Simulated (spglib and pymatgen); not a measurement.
```yaml
crystal:
  lattice:
    - [6.96740, 0.00000, 0.00000]
    - [0.00000, 4.26429, 0.00000]
    - [0.00000, 0.00000, 7.03059]
  atoms:
    - { symbol: Dy, position: [0.98244, 0.25000, 0.19285] }
    - { symbol: Dy, position: [0.01756, 0.75000, 0.80715] }
    - { symbol: Dy, position: [0.51756, 0.75000, 0.69285] }
    - { symbol: Dy, position: [0.48244, 0.25000, 0.30715] }
    - { symbol: Co, position: [0.14712, 0.25000, 0.56209] }
    - { symbol: Co, position: [0.85288, 0.75000, 0.43791] }
    - { symbol: Co, position: [0.35288, 0.75000, 0.06209] }
    - { symbol: Co, position: [0.64712, 0.25000, 0.93791] }
    - { symbol: Ge, position: [0.80002, 0.25000, 0.60839] }
    - { symbol: Ge, position: [0.19998, 0.75000, 0.39161] }
    - { symbol: Ge, position: [0.69998, 0.75000, 0.10839] }
    - { symbol: Ge, position: [0.30002, 0.25000, 0.89161] }
```

Problem. Compute the reciprocal basis b1, b2, b3 (a_i·b_j = 2π δ_ij).

Solution. rows in 1/Å:
```
0.9018  0.0000  0.0000
0.0000  1.4734  0.0000
0.0000  0.0000  0.8937
```

Zone volume 1.187 Å⁻³.

Problem. How many irreducible k-points remain of a Γ-centred 5×8×5 mesh, with time reversal?

Solution. 45 of 200.

Structure: Materials Project mp-1102863, relaxed with DFT. (spglib and pymatgen; tolerance 0.01 Å.)
